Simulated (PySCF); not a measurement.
Gas-phase reaction: SnH3Cl + SnHCl → SnCl2 + SnH4

Energies from PySCF (xtb for GFN2), thermal terms from the rigid-rotor harmonic-oscillator model, ideal gas at 1 bar. † marks an energy on the PBE0/def2-TZVP geometry and frequencies; other levels use their own. CCSD(T) freezes the core. All species are closed-shell singlets. B3LYP is the form with VWN-RPA correlation. Sn: scalar-relativistic def2 core potential, no spin-orbit coupling. SnH3Cl, SnHCl: computed as isolated molecules; such fragments, hydroxides, amides, oligomers or adducts are transient or little studied in the gas. CCSD(T) isn't extrapolated to the basis-set limit; its ΔH°(298 K) is -60.6 kJ in def2-SVP and -63.8 kJ in def2-TZVPP. The harmonic model lacks anharmonicity and excited electronic states, which grow with temperature; levels with a mode under 35 cm⁻¹ are left out. Soft modes under 120 cm⁻¹ make the harmonic entropy rough for SnCl2.

| level | ΔE electronic, kJ | ΔH°(298 K), kJ | ΔS°(298 K), J/K | ΔG°(2000 K), kJ |
|---|---|---|---|---|
| B3LYP/def2-TZVP† | -70 | -68 | -16 | -35 |
| BLYP/def2-TZVP† | -73 | -71 | -16 | -38 |
| CCSD(T)/def2-TZVPP† | -66 | -64 | -16 | -31 |
| GFN2-xTB | -85 | -75 | -19 | -25 |
| HF/def2-TZVP† | -53 | -51 | -16 | -18 |
| M06-2X/def2-TZVP† | -58 | -57 | -16 | -23 |
| PBE0/def2-QZVP† | -68 | -66 | -16 | -33 |
| PBE0/def2-SVP† | -70 | -68 | -16 | -35 |
| LDA/def2-TZVP† | -79 | -77 | -16 | -44 |
| ωB97M-V/def2-TZVP† | -66 | -64 | -16 | -31 |
ΔH° is lowest at LDA/def2-TZVP† and highest at HF/def2-TZVP†. No reference value is set beside these.
